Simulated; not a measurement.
Reaction: C2H4O2 (SMILES COC=O) + H+ → C2H5O2+ (SMILES C[OH+]C=O) (another site lies 23 kcal/mol lower at wB97M-V/def2-TZVPD)
Each species at its own B3LYP-D3(BJ)/def2-TZVP minimum, one conformer.

Total energies in hartree. Open shells are spin-unrestricted; no spin-orbit coupling. Correlated methods leave the cores frozen. No relativity.

```csv
species,HF/cc-pVTZ,CCSD(T)/cc-pVTZ,HF/cc-pVQZ,CCSD(T)/cc-pVQZ,CCSD(T)/cc-pVDZ,CCSDT(Q)/cc-pVDZ
"1: C2H4O2 (methyl formate, SMILES COC=O)",-227.87667,-228.72616,-227.89377,-228.79724,-228.49069,-228.49325
2: C2H5O2+ (SMILES C[OH+]C=O),-228.15602,-229.00538,-228.17268,-229.07383,-228.77535,-228.77807
```

Task: Work out the proton affinity (electronic), positive where energy is released in kcal/mol: take Hartree-Fock from cc-pVQZ, extrapolate the CCSD(T) correlation energy as X^-3 (X = 3, 4), and add CCSDT(Q) - CCSD(T) in cc-pVDZ. 1 hartree = 627.51 kcal/mol.

Result: 
Species 1: correlation (64·(-0.90347) - 27·(-0.84949))/37 = -0.94286; step -0.00256; E1 = -227.89377 + (-0.94286) + (-0.00256) = -228.83919
H+ has no electrons: E = 0
Species 2: correlation (64·(-0.90115) - 27·(-0.84936))/37 = -0.93894; step -0.00272; E2 = -228.17268 + (-0.93894) + (-0.00272) = -229.11434
+1·E1 -1·E2 = 0.27515 hartree = 172.7 kcal/mol.
